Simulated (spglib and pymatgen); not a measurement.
## Ho3In in P6₃/mmc

Space group P6₃/mmc (No. 194); a = 6.791 Å, b = 6.791 Å, c = 5.595 Å, α = 90.00°, β = 90.00°, γ = 120.00°

```
atom  site  symmetry       x       y       z
----  ----  --------  ------  ------  ------
Ho      6h       mm2  0.1711  0.3422  0.2500
In      2d      -6m2  0.6667  0.3333  0.2500
```

Q: How many optical modes are there at Γ, of which symmetry, and which show in IR and Raman spectra?

A: Point group 6/mmm, 8 atoms in the primitive cell, 24 modes. Γ = A1g + A2g + 2B1g + E1g + 3E2g + 2A2u + B1u + B2u + 3E1u + E2u. Acoustic: A2u + E1u. IR active: A2u + 2E1u. Raman active: A1g + E1g + 3E2g. Silent: A2g + 2B1g + B1u + B2u + E2u. (Labels as in phonopy's character tables, standard setting.)

Q: Can this crystal be polar, piezoelectric or chiral, and how many independent tensor components has it?

A: 
| Property | Value |
|---|---|
| Point group | 6/mmm |
| Centre of inversion | yes |
| Chiral (Sohncke) group | no |
| Spontaneous polarisation | forbidden |
| Dielectric tensor | 2 independent; non-zero ε11, ε22, ε33 |
| Piezoelectric tensor | all zero |
| Elastic tensor | 5 independent; non-zero C11, C12, C13, C22, C23, C33, C44, C55, C66 |

(Cartesian frame: a along x, b in the xy plane; Voigt indices.)

Coordinates from mp-973465 of the Materials Project (computed, not measured). By spglib and pymatgen, symprec 0.01 Å.
